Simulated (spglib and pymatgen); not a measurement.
Simulated powder pattern, Fe Kα, λ = 1.93735 Å (kinematic, ideal powder, no thermal factors, no anomalous dispersion; the 14 strongest lines at most, above 1 %, up to 2θ = 90°):

```tsv
2θ (°)	I/Imax (%)
23.69	62
25.09	61
27.12	20
27.61	49
27.84	95
35.54	100
37.08	52
38.76	21
40.77	36
41.19	18
43.36	57
49.66	17
49.95	24
57.52	18
```

Q: Pick the candidate that matches the pattern.
(A) Mn2Cr3FeO8, R-3m, hexagonal axes (No. 166), a = b = 6.0998 Å, c = 14.8971 Å, α = β = 90.00°, γ = 120.00°
(B) AlCrFeO4, Imma (No. 74), a = 5.8723 Å, b = 6.0446 Å, c = 8.3335 Å, α = β = γ = 90.00°
(C) TlCr2FeO8, C2/m (No. 12), a = 8.9474 Å, b = 5.5613 Å, c = 8.2875 Å, α = γ = 90.00°, β = 94.49°
(D) ZnCrFeO4, Imma (No. 74), a = 6.0128 Å, b = 6.0384 Å, c = 8.5055 Å, α = β = γ = 90.00°

A: C, TlCr2FeO8, C2/m (No. 12), a = 8.9474 Å, b = 5.5613 Å, c = 8.2875 Å, α = γ = 90.00°, β = 94.49°

Other candidates: ZnCrFeO4, DFT-relaxed, Materials Project mp-1215793; AlCrFeO4, DFT-relaxed, Materials Project mp-1229097; Mn2Cr3FeO8, DFT-relaxed, Materials Project mp-1222018.

Structure: Materials Project mp-1208083, relaxed with DFT. Worked out with spglib and pymatgen to 0.01 Å.
